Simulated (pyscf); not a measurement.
A first-order saddle from PySCF, ωB97X-D3(BJ)/def2-SVP:

```xyz
11

Si    -1.4788    -1.2914     0.2643
Ge     0.1113     1.1471    -0.2977
H     -0.1163    -1.9403     0.2562
H     -2.1716    -1.8502    -0.9517
H     -2.1843    -1.9071     1.4473
H      0.9641     0.6245     0.8562
H      0.1759     0.3971    -1.6251
H      0.5002     2.6238    -0.5514
O     -1.7214     1.7605     0.2283
H     -1.9482     0.7330     0.4270
H     -1.7730     2.3044     1.0344
```
Charge 0, spin multiplicity 1.

Surface: singlet, charge 0. Lowest wavenumbers (cm⁻¹): 493i, 43, 201, 240, 280.

**Question.** What reaction is this the transition state of?

**Answer.** H₃Si–GeH₃ + water (H₂O) ⇌ silane (SiH₄) + HO–GeH₃, a four-centre exchange read from left to right: Ge–Si, H–O broken and H–Si, Ge–O formed. At ωB97M-D3(BJ)/def2-TZVP it lies +48.4 kcal/mol from the left side and +50.5 kcal/mol from the right (each side as separated species at their lowest minima found). The same reactants have a lower exit, to HO–SiH₃ + GeH₄ (barrier +35.3 kcal/mol at ωB97M-D3(BJ)/def2-TZVP, against +48.4 kcal/mol here). This is the saddle that the search found; another between the same sides may lie lower. Elements up to Kr have no core potential and no relativistic terms here.
